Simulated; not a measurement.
# N on Al(111): change of the work function, part 2 of 2

Aim: the work function of Al(111) at several coverages of N (fcc site), and the dipole that each adsorbate carries.

Plane-wave DFT, PBE, built-in PAW (set soft_1); PAW set soft_1.

So far, work function, upper face (eV): step 2 (the clean slab) 4.02; step 3 (37 atoms, coverage 0.111 ML, cell 3x3) 4.18; step 4 (17 atoms, coverage 0.25 ML, cell 2x2) 4.42.

**5. The covered slab, k-mesh 6×6×1, coverage 0.5 ML (continued)**

Relaxation path:

```tsv
step	energy less that of the first step (eV)	largest force component (eV/Å)
1	0.0000	3.4641
2	-0.9630	2.5670
3	-1.5092	1.9546
4	-1.8156	0.4333
5	-1.8442	0.1320
6	-1.8478	0.0325
7	-1.8479	0.0128
```

Forces are held to the 4 operations that the run works with; a distortion that breaks them can't arise in this run.

The atoms that moved most (Å):

```tsv
atom	dx	dy	dz	length
Al4	0.000	-0.156	0.428	0.455
Al12	0.000	-0.156	0.428	0.455
N18	0.000	0.024	-0.284	0.285
N17	0.000	0.024	-0.284	0.285
Al15	0.000	0.040	0.033	0.052
Al7	0.000	0.040	0.033	0.052
Al3	0.000	0.010	-0.032	0.034
Al11	0.000	0.010	-0.032	0.034
```

The relaxed structure:

```cif
data_structure
_symmetry_space_group_name_H-M 'P 1'
_symmetry_Int_Tables_number 1
_cell_length_a 5.7276
_cell_length_b 5.7276
_cell_length_c 26.0415
_cell_angle_alpha 90.000
_cell_angle_beta 90.000
_cell_angle_gamma 60.000
_cell_volume 739.84
loop_
_atom_site_label
_atom_site_type_symbol
_atom_site_fract_x
_atom_site_fract_y
_atom_site_fract_z
_atom_site_occupancy
Al1 Al 0.00000 0.00000 0.34560 1
Al2 Al 0.16667 0.16667 0.43539 1
Al3 Al 0.33231 0.33538 0.52190 1
Al4 Al 0.01572 0.96855 0.62917 1
Al5 Al 0.00000 0.50000 0.34560 1
Al6 Al 0.16667 0.66667 0.43539 1
Al7 Al 0.32926 0.84149 0.52440 1
Al8 Al 0.00031 0.49938 0.61356 1
Al9 Al 0.50000 0.00000 0.34560 1
Al10 Al 0.66667 0.16667 0.43539 1
Al11 Al 0.83231 0.33538 0.52190 1
Al12 Al 0.51572 0.96855 0.62917 1
Al13 Al 0.50000 0.50000 0.34560 1
Al14 Al 0.66667 0.66667 0.43539 1
Al15 Al 0.82926 0.84149 0.52440 1
Al16 Al 0.50031 0.49938 0.61356 1
N17 N 0.16428 0.17144 0.64349 1
N18 N 0.66428 0.17144 0.64349 1
```

The relaxation took 7 steps and lowered the energy by 1.8 eV; the largest force on the free atoms ends at 0.013 eV/Å.

The covered face has 4.74 eV, +0.72 eV against the clean one; the bare back face has moved by -0.11 eV, a measure of how thin the slab is.

**6. Adsorbate added, k-mesh 12×12×1, coverage 1 ML**

System of this step: Al4N (N/Al(111)). The cell holds 5 atoms: 4 Al and 1 N. Cell: a = 2.864 Å, b = 2.864 Å, c = 26.042 Å, α = 90.0°, β = 90.0°, γ = 60.0°. Vacuum lies along c.

Contents of input.yaml:

```yaml
crystal:
  lattice:
    - [2.8637824638, 0.0, 0.0]
    - [1.4318912319, 2.4801083646, 0.0]
    - [0.0, 0.0, 26.0415411386]
  atoms:
    - { symbol: Al, position: [0.0, 0.0, 0.3456016659] }
    - { symbol: Al, position: [0.3333333333, 0.3333333333, 0.4353916126] }
    - { symbol: Al, position: [0.6666666667, 0.6666666667, 0.5231439408] }
    - { symbol: Al, position: [0.0, 0.0, 0.6127354293] }
    - { symbol: "N", position: [0.3333333333, 0.3333333333, 0.6543983341] }
kpoints:
  mp_grid: { grid: [12, 12, 1] }
hamiltonian:
  xc: pbe
  pseudopotentials: { kind: paw, paw: { folder: soft_1 } }
scf:
  occupations: { method: fermi_dirac, width: 0.1 }
  convergence: { dr2_threshold: 1.0e-08 }
efield:
  axis: 3
  dipole_correction: true
  ramp_position: 0.97
  ramp_width: 0.06
relax:
  f_tol: 0.02
  max_steps: 60
  constraints: [{ sites: [0, 1] }]
output:
  write_potential: true
  write_density: true
  volumetric_format: npy
```

Launch:

```sh
> dft run input.yaml --threads 2 --pin off --max-ram 4096MiB --backend cpu --events-out ev --progress --plain --runs-dir out
```

It took 23 s on 2 threads of Arm Neoverse V1, shared host; peak memory 0.28 GiB.

The steps of the relaxation:

```tsv
step	energy less that of the first step (eV)	largest force component (eV/Å)
1	0.0000	3.7454
2	-0.4890	3.1778
3	-1.3755	1.4264
4	-1.5336	0.3973
5	-1.5519	0.2255
6	-1.5540	0.1300
7	-1.5591	0.0690
8	-1.5600	0.0018
```

Forces are held to the 6 operations that the run works with; a distortion that breaks them can't arise in this run.

The atoms that moved most (Å):

```tsv
atom	dx	dy	dz	length
Al4	0.000	0.000	0.764	0.764
N5	0.000	0.000	-0.082	0.082
Al3	0.000	0.000	0.032	0.032
```

The relaxed structure:

```cif
data_structure
_symmetry_space_group_name_H-M 'P 1'
_symmetry_Int_Tables_number 1
_cell_length_a 2.8638
_cell_length_b 2.8638
_cell_length_c 26.0415
_cell_angle_alpha 90.000
_cell_angle_beta 90.000
_cell_angle_gamma 60.000
_cell_volume 184.96
loop_
_atom_site_label
_atom_site_type_symbol
_atom_site_fract_x
_atom_site_fract_y
_atom_site_fract_z
_atom_site_occupancy
Al1 Al 0.00000 0.00000 0.34560 1
Al2 Al 0.33333 0.33333 0.43539 1
Al3 Al 0.66667 0.66667 0.52436 1
Al4 Al 0.00000 0.00000 0.64208 1
N5 N 0.33333 0.33333 0.65127 1
```

Running mean over 2.338 Å of the planar mean; the ramp of the sawtooth is left out. Table of electron's electrostatic potential energy less the Fermi level by z:

```tsv
z (Å)	electron's electrostatic potential energy less the Fermi level (eV)
3.5	3.97
4.0	3.97
4.5	3.97
5.0	3.96
5.5	3.95
6.0	3.88
6.5	3.67
7.0	2.90
7.5	1.06
8.0	-0.967
8.5	-2.93
9.0	-3.85
9.5	-4.00
10.0	-4.02
10.5	-4.03
11.0	-4.03
11.5	-4.05
12.0	-4.10
12.5	-4.08
13.0	-4.06
13.5	-3.95
14.0	-3.43
14.5	-2.01
15.0	-1.19
15.5	-1.47
16.0	-3.58
16.5	-5.15
17.0	-4.73
17.5	-2.96
18.0	0.00461
18.5	3.45
19.0	4.99
19.5	5.30
20.0	5.36
20.5	5.38
21.0	5.38
21.5	5.38
22.0	5.38
22.5	5.38
23.0	5.38
```

The relaxation took 8 steps and lowered the energy by 1.6 eV; the largest force on the free atoms ends at 0.0018 eV/Å.

The covered face has 5.38 eV, +1.36 eV against the clean one; the bare back face has moved by -0.05 eV, a measure of how thin the slab is.

**7. Work function against coverage**

This step: plane-wave DFT, PBE, built-in PAW (set soft_1); work function against coverage; PAW set soft_1.

The runs are now put side by side.

This step gave:

| Quantity | Value |
| --- | --- |
| work function of the clean face | 4.020 eV |
| largest change of the work function | 1.359 eV |

Table of work function of the covered face by coverage:

```tsv
coverage (adsorbates/nm²)	work function of the covered face (eV)
0.00	4.02
1.56	4.18
3.52	4.42
7.04	4.74
14.08	5.38
```

The dipole per adsorbate comes from the change of the cell's dipole. Coverage, by row:

```tsv
coverage (1/nm²)	coverage (ML)	work function (eV)	change (eV)	dipole per adsorbate, positive end outwards (debye)	mean height of the added atoms over the highest substrate atom (Å)
1.564	0.1111	4.178	0.1578	-0.347	0.716
3.52	0.25	4.422	0.4023	-0.405	0.6915
7.04	0.5	4.735	0.7152	-0.311	0.3731
14.08	1	5.379	1.359	-0.266	0.2392
```

**8. What came out**

```json
{"work function of the clean face": "4.02 eV", "work function at 0.11 ML": "4.18 eV", "work function at 0.25 ML": "4.42 eV", "work function at 0.5 ML": "4.74 eV", "work function at 1 ML": "5.38 eV", "dipole per adsorbate at 0.11 ML, positive end outwards": "-0.35 D"}
```

N raises the work function of Al(111) at the lowest coverage, by 0.16 eV: the adsorbate layer has its negative end outwards. The slab has 4 layers, at the tabulated experimental lattice constant, one starting site was run, and quantum-size effects of a slab this thin can reach one or two tenths of an eV.

[Logs are printed without paths, hosts, clocks, repeated set-up lines and the standing remarks that a program may print on its own settings, such as how far it seeks lower states.]

[Hosts, paths, dates, database ids (printed as entryN), source tags and the programs' standing remarks are cut or masked in the printed files.]

[Maps of the electrostatic potential energy from the program leave out the sawtooth potential of an applied field or a dipole correction, so their vacuum need not be flat; planar profiles and work functions include it.]
